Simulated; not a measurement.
# Fe$_{2}$Si in P6₃/mmc

```cif
data_Fe4Si2
_chemical_formula_sum 'Si2 Fe4'
_space_group_name_H-M_alt 'P63/mmc'
_space_group_IT_number 194
_space_group_name_Hall '-P 6c 2c'
_cell_length_a 3.99879
_cell_length_b 3.99879
_cell_length_c 4.87697
_cell_angle_alpha 90.000
_cell_angle_beta 90.000
_cell_angle_gamma 120.000
loop_
_atom_site_label
_atom_site_type_symbol
_atom_site_symmetry_multiplicity
_atom_site_Wyckoff_symbol
_atom_site_fract_x
_atom_site_fract_y
_atom_site_fract_z
_atom_site_occupancy
Si1 Si 2 c 0.33333 0.66667 0.25000 1
Fe1 Fe 2 a 0.00000 0.00000 0.00000 1
Fe2 Fe 2 d 0.66667 0.33333 0.25000 1
```

### Question
What layers does a cut along (110) meet, and what is the surface unit cell?

### Answer
Surface mesh 4.877 Å × 6.926 Å, angle 90.0°, area 33.78 Å². The stacking repeats (up to a lateral shift) every 1.999 Å. Layers (atoms within 0.1 Å grouped), per mesh:

| layer | height (Å) | atoms | gap to next (Å) |
|---|---|---|---|
| 1 | 0.00 | Fe4 Si2 | 2.00 |

Relaxed structure: PBE, magnetic, in a state not proven the lowest, no dispersion term. This is a model phase: the elements were set into a structure type, and it need not exist. Worked out with spglib and pymatgen to 0.01 Å.
